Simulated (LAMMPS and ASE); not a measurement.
Interatomic potentials scored against PBE on 6 thermal frames of SiC (zinc blende), 64 atoms, from CHGNet MD at 300 K and 0 GPa (started from the crystal; by its diffusion the run was solid).

Reference: DFT, PBE, plane waves, the unnamed code's default PAW set, run with the unnamed code at one k-point, whose own sampling error enters the misses (most for metals); rms force 1.05 eV/Å, static pressure 1.1 GPa, which carries the basis error of a finite cutoff. Potentials ran in LAMMPS and ASE. The frames were drawn by CHGNet 0.3.0, which favours it. The MPtrj networks were trained on PBE and PBE+U, and their training set holds relaxations of crystals, many of these compositions among them. Potentials trained on another functional, or fitted to measurement, also carry the gap between that and the reference.

- SiCGe.tersoff-Si(D)-C: classical MD, LAMMPS pair style tersoff, file SiCGe.tersoff (SiCGe.tersoff-Si(D)-C)
- SevenNet-l3i5: SevenNet-l3i5, trained on MPtrj
- SiC.gw: classical MD, LAMMPS pair style gw, file SiC.gw
- SiC.edip: classical MD, LAMMPS pair style edip/multi, file SiC.edip
- MEAM SiC.meam: classical MD, LAMMPS pair style meam, file SiC.meam
- SiC_1994.tersoff: classical MD, LAMMPS pair style tersoff, file SiC_1994.tersoff
- SiC_Erhart-Albe.tersoff: classical MD, LAMMPS pair style tersoff, file SiC_Erhart-Albe.tersoff
- CHGNet 0.3.0: CHGNet 0.3.0, trained on MPtrj (PBE and PBE+U)
- SevenNet-0: SevenNet-0, trained on MPtrj
- SiC.vashishta: classical MD, LAMMPS pair style vashishta, file SiC.vashishta
- CHGNet r2SCAN: CHGNet transfer-learned on r2SCAN data

| potential | force RMSE (eV/Å) | RMSE over rms force | force correlation | relative energy RMSE (meV/atom) | static pressure miss (GPa) |
|---|---|---|---|---|---|
| SevenNet-l3i5 | 0.20 | 0.19 | 0.99 | 1.1 | -0.6 |
| SevenNet-0 | 0.22 | 0.21 | 0.98 | 1.3 | -1.2 |
| SiC.vashishta | 0.31 | 0.30 | 0.98 | 1.1 | -1.6 |
| CHGNet 0.3.0 | 0.47 | 0.45 | 0.98 | 2.1 | -1.5 |
| SiC.gw | 0.47 | 0.45 | 0.93 | 1.9 | -3.2 |
| CHGNet r2SCAN | 0.57 | 0.55 | 0.97 | 2.4 | -4.3 |
| SiC.edip | 0.61 | 0.58 | 0.95 | 2.2 | -3.8 |
| SiC_Erhart-Albe.tersoff | 0.91 | 0.87 | 0.90 | 3.7 | -0.0 |
| SiC_1994.tersoff | 1.9 | 1.82 | 0.79 | 8.5 | -1.6 |
| SiCGe.tersoff-Si(D)-C | 1.9 | 1.86 | 0.76 | 9.0 | +4.5 |
| MEAM SiC.meam | 2.4 | 2.32 | 0.92 | 9.7 | +2.6 |
